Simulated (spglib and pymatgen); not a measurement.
## Sr2HoBiO6 structure problem

```
CELL_PARAMETERS angstrom
      5.92670     0.00000     0.00000
      0.00000     6.10161     0.00000
     -5.92391     0.00000     8.47262
ATOMIC_POSITIONS crystal
  Sr 0.26520 0.95218 0.75232
  Sr 0.73480 0.04782 0.24768
  Sr 0.73480 0.45218 0.74768
  Sr 0.26520 0.54782 0.25232
  Ho 0.50000 0.50000 0.00000
  Ho 0.50000 0.00000 0.50000
  Bi 0.00000 0.50000 0.50000
  Bi 0.00000 0.00000 0.00000
  O  0.14875 0.53775 0.74372
  O  0.85125 0.46225 0.25628
  O  0.85125 0.03775 0.75628
  O  0.14875 0.96225 0.24372
  O  0.25175 0.21279 0.55370
  O  0.74825 0.78721 0.44630
  O  0.74825 0.71279 0.94630
  O  0.25175 0.28721 0.05370
  O  0.33800 0.69988 0.54654
  O  0.66200 0.30012 0.45346
  O  0.66200 0.19988 0.95346
  O  0.33800 0.80012 0.04654
```

### Question
Write the same structure as an XYZ file.

### Answer

```xyz
20
Lattice="5.9267 0.0000 0.0000 0.0000 6.1016 0.0000 -5.9239 0.0000 8.4726" Properties=species:S:1:pos:R:3 pbc="T T T"
Sr    -2.8849     5.8098     6.3741
Sr     2.8877     0.2918     2.0985
Sr    -0.0743     2.7590     6.3348
Sr     0.0770     3.3426     2.1378
Ho     2.9633     3.0508     0.0000
Ho     0.0014     0.0000     4.2363
Bi    -2.9620     3.0508     4.2363
Bi     0.0000     0.0000     0.0000
O     -3.5241     3.2811     6.3013
O      3.5269     2.8205     2.1714
O      0.5650     0.2303     6.4077
O     -0.5622     5.8713     2.0649
O     -1.7880     1.2984     4.6913
O      1.7908     4.8032     3.7813
O     -1.1711     4.3492     8.0176
O      1.1739     1.7524     0.4550
O     -1.2344     4.2704     4.6306
O      1.2372     1.8312     3.8420
O     -1.7247     1.2196     8.0783
O      1.7275     4.8820     0.3943
```

The structure is the DFT-relaxed one (GGA, GGA+U or r2SCAN) of Materials Project entry mp-1208845. Analysis: spglib and pymatgen, 0.01 Å.
